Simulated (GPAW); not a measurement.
Band structure of NiHO2 (P1, 4 atoms in the cell).

```yaml
crystal:
  lattice:
    - [2.67589, -1.42626, 0.00000]
    - [2.67589, 1.42626, 0.00000]
    - [-1.13547, 0.00000, 4.40482]
  atoms:
    - { symbol: Ni, position: [0.00294, 0.00115, 0.99864], spin: 2.0 }
    - { symbol: H, position: [0.49077, 0.48696, 0.46441] }
    - { symbol: O, position: [0.40046, 0.40571, 0.23326] }
    - { symbol: O, position: [0.60584, 0.60618, 0.77044] }
```
(The spins are starting values, not results.)

Method of the run: LDA (Perdew-Wang 92), GPAW PAW datasets LDA (gpaw-data 1.0.1) (plane waves; GPAW).

Settings: spinpol = true; mode = pw; ecut = 900 eV; xc = LDA; kpts = 7 7 4; mesh shift (steps) = 0 0 0; occupations.name = methfessel-paxton; occupations.width = 0.136 eV; occupations.order = 0; nbands = -10; symmetry.symmorphic = false; symmetry.tolerance = 0.0005; maxiter = 120; bandpath_npoints = 40.

The starting cell comes from a database of computed structures (which also holds hypothetical and non-ambient phases and stackings), without a prior relaxation at this level. Its atoms were displaced at random from the sites of space group no. 8. With one magnetic atom in the cell only a parallel order is possible.

Levels in eV from the Fermi level, bands 12 to 19 of the first spin channel:
| point | 12 | 13 | 14 | 15 | 16 | 17 | 18 | 19 |
|---|---|---|---|---|---|---|---|---|
| Γ | -2.42 | -2.26 | -1.68 | 0.27 | 0.90 | 4.34 | 8.48 | 12.53 |
| Y | -2.38 | -1.93 | -1.66 | -1.05 | 0.85 | 9.17 | 9.81 | 10.98 |
| F | -2.30 | -1.81 | -1.54 | -0.42 | 0.70 | 7.37 | 10.46 | 11.57 |
| L | -2.35 | -1.93 | -1.67 | -0.07 | 0.54 | 8.33 | 9.21 | 10.69 |
| Z | -2.25 | -2.20 | -1.39 | 0.11 | 0.66 | 6.04 | 7.14 | 11.51 |
| N | -2.33 | -2.06 | -1.76 | -0.72 | 0.49 | 9.11 | 9.26 | 11.15 |
| M | -2.31 | -2.06 | -1.69 | -0.03 | 0.41 | 8.31 | 9.74 | 10.64 |

Bands cross the Fermi level along this path, so the cell is metallic at this level.

The net moment of the cell came out as 0.98 μB.
